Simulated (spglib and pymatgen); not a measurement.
Simulated powder pattern, Cu Kα, λ = 1.54184 Å (kinematic, ideal powder, no thermal factors, no anomalous dispersion; the 14 strongest lines at most, above 1 %, up to 2θ = 90°):

```
2θ (°)  I/Imax (%)
------  ----------
23.99          100
24.46           56
27.29           72
34.52           17
43.04           32
44.28           15
49.11          5.5
49.87           20
50.13          9.6
56.31          7.5
63.46          6.9
68.25          9.0
79.77          5.3
84.18          6.2
```

Question: To which candidate does the pattern belong?
A) LiBH4, Ama2 (No. 40), a = 6.3952 Å, b = 5.6317 Å, c = 5.5790 Å, α = β = γ = 90.00°
B) Li2BF5, I4₁/amd, origin choice 1 (No. 141), a = b = 5.2541 Å, c = 12.1064 Å, α = β = γ = 90.00°
C) Li2H6Pt, Fm-3m (No. 225), a = b = c = 6.6498 Å, α = β = γ = 90.00°
D) LiBH4, P6₃mc (No. 186), a = b = 4.2028 Å, c = 7.4201 Å, α = β = 90.00°, γ = 120.00°

Answer: D, LiBH4, P6₃mc (No. 186), a = b = 4.2028 Å, c = 7.4201 Å, α = β = 90.00°, γ = 120.00°

Other candidates: LiBH4, DFT-relaxed, Materials Project mp-1095543; Li2BF5, DFT-relaxed, Materials Project mp-1188485; Li2H6Pt, DFT-relaxed, Materials Project mp-1078552.

Coordinates from mp-2659898 of the Materials Project (computed, not measured). (spglib and pymatgen; tolerance 0.01 Å.)
